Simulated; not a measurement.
Consider the energy of the reaction as written. Reaction: C (graphite) + 2 Sc (hcp) + O2 (gas) → cell A. The sign is products less reactants.

Cell A: a stack of composition Sc2CO2 on the in-plane vectors of Sc (hcp, P6₃/mmc) (0001), but not a cut of that crystal, 5 atoms, hexagonal cell of 3.27 Å (9.2 Å²), symmetry P-3m1 within 0.02 Å, 4.7 Å thick under 15 Å of vacuum, so it may be strained; planes from bottom to top: O | Sc | C | Sc | O; foreign atoms: C bound to 6 Sc at 2.50 Å; two times O bound to 3 Sc at 2.02 Å; a model cell; partly filled levels (a metallic host or states in the gap) with PBE; spin state with PBE: run without spin, k-point mesh 16×16×1.
```
CELL_PARAMETERS angstrom
      3.26680     0.00000     0.00000
      1.63340     2.82913     0.00000
      0.00000     0.00000    19.92711
ATOMIC_POSITIONS crystal
  C  0.00000 0.00000 0.50000
  Sc 0.33333 0.33333 0.58243
  Sc 0.66667 0.66667 0.41757
  O  0.66667 0.66667 0.61910
  O  0.33333 0.33333 0.38090
```

Reference: C (graphite, P6₃/mmc), 4 atoms in the cell, k-point mesh 18×18×6 on the run's own vectors. Conventional cell: a = 2.4650 Å, b = 2.4650 Å, c = 6.7411 Å, α = 90.00°, β = 90.00°, γ = 120.00°.

Reference: Sc (hcp, P6₃/mmc), 2 atoms in the cell, the relaxed perfect crystal repeated, atoms not moved again, k-point mesh 16×16×9 on the run's own vectors.

Reference: an isolated O2 molecule (triplet) in a box of 11 × 11 × 13 Å.

Computed with an electronic-structure code (plane waves, PAW), its PAW set soft_1, cutoff 420 eV, 500 eV for r2SCAN. The structures are at rest with PBE+D3(BJ), within the held lattices; other levels are single points on them. Neutral cells; Fermi-Dirac smearing of at most 0.10 eV in the solids, energies taken to zero width. The lattices are those relaxed with PBE+D3(BJ) or held as stated, so at other levels the solids can be strained, which adds to the spread. A dispersion term (D3(BJ), or D4 for r2SCAN) was computed beside these levels and is taken off wherever the name lacks it. Space groups of crystals are read within 0.01 Å. No zero-point or thermal terms. Cells are local rest points, mostly with their start's symmetry. Values are for these cell sizes. Cell A has symmetry P-3m1 within 0.02 Å and got no random move, so less symmetric positions, which may lie lower, weren't tried.

Give the value at the level PBE+D3(BJ).

-8.70 eV, for C (graphite) + 2 Sc (hcp) + O2 (gas) → cell A.

What do the other levels give, and how wide is the spread?


| Functional | value (eV) | less PBE+D3(BJ) |
|---|---|---|
| PBE | -8.82 | -0.12 |
| r2SCAN | -9.67 | -0.97 |
| r2SCAN+D4 | -9.72 | -1.02 |

The levels shown span 1.02 eV, from r2SCAN+D4 (-9.72) to PBE+D3(BJ) (-8.70).

The program is a code for electronic structure.
